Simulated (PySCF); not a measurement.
Gas-phase reaction: SiCl + 3 SiHCl₃ → 3 SiHCl₂ + SiCl₄

Energies from PySCF, thermal terms from the rigid-rotor harmonic-oscillator model, ideal gas at 1 bar. † marks an energy on the PBE0/def2-TZVP geometry and frequencies; other levels use their own. CCSD(T) freezes the core. Open shells (unrestricted): SiCl (multiplicity 2), SiHCl₂ (multiplicity 2); the rest are closed-shell singlets. Spin-orbit splitting is ignored; it lowers the true energy and changes the entropy of SiCl. B3LYP is the form with VWN-RPA correlation. SiHCl₂: computed as isolated molecules; such fragments, hydroxides, amides, oligomers or adducts are transient or little studied in the gas. CCSD(T) isn't extrapolated to the basis-set limit.

```
level               ΔH°(298 K), kJ
------------------  --------------
B3LYP/def2-TZVP†               196
CCSD(T)/def2-SVP†                ?
HF/def2-TZVP†                  157
PBE/def2-SVP                     ?
PBE/def2-TZVP†                 175
PBE0/def2-SVP†                   ?
r2SCAN/def2-TZVP†                ?
LDA/def2-TZVP†                 191
ωB97M-V/def2-TZVP†             229
```

Question: Fill in the missing entries.

Answer: 
- CCSD(T)/def2-SVP†, ΔH°(298 K), kJ: 223
- PBE/def2-SVP, ΔH°(298 K), kJ: 176
- PBE0/def2-SVP†, ΔH°(298 K), kJ: 186
- r2SCAN/def2-TZVP†, ΔH°(298 K), kJ: 163
